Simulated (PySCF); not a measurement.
Gas-phase reaction: 2 W2O6 + N2 + 4 H2O2 = 4 WO2(OH)2 + 2 NO2

Energies from PySCF (xtb for GFN2), thermal terms from the rigid-rotor harmonic-oscillator model, ideal gas at 1 bar. S°(298 K) at PBE0/def2-TZVP differs from the NASA 1993 table for H2O2 (-8 J/mol/K); whether the harmonic model or the table's entry is off was not settled. † marks an energy on the PBE0/def2-TZVP geometry and frequencies; other levels use their own. CCSD(T) freezes the core. Open shells (unrestricted): NO2 (multiplicity 2); the rest are closed-shell singlets. GFN2 has no spin-polarisation term. W: scalar-relativistic def2 core potential, no spin-orbit coupling. No R ln 2 is added for the mirror-image form of H2O2, WO2(OH)2. W2O6: computed as isolated molecules; such fragments, hydroxides, amides, oligomers or adducts are transient or little studied in the gas. CCSD(T) isn't extrapolated to the basis-set limit. The harmonic model lacks anharmonicity and excited electronic states, which grow with temperature; levels with a mode under 35 cm⁻¹ are left out. Internal rotation in H2O2 is treated as a harmonic vibration of one conformer, which makes the entropy rough. Soft modes under 120 cm⁻¹ make the harmonic entropy rough for W2O6. Warning, large T1 diagnostic: W2O6, WO2(OH)2 (CCSD(T)/def2-SVP†). Warning, point group unlike the PBE0 one: H2O2, WO2(OH)2 (GFN2-xTB).

ΔH° and ΔS° at 298 K: CCSD(T)/def2-SVP† -692 kJ, -63 J/K; GFN2-xTB -670 kJ, -74 J/K; M06-2X/def2-TZVP† -703 kJ, -63 J/K.

Problem. With the heat capacities included, give log10 K (1 bar) at 600, 1600, 1800, 2000, 2500 K from CCSD(T)/def2-SVP†, GFN2-xTB, M06-2X/def2-TZVP†.

Solution. 
```tsv
T (K)	CCSD(T)/def2-SVP†	GFN2-xTB	M06-2X/def2-TZVP†
600	57.3	54.9	58.2
1600	20.6	19.4	20.9
1800	18.2	17.1	18.5
2000	16.3	15.3	16.6
2500	12.9	12.0	13.1
```
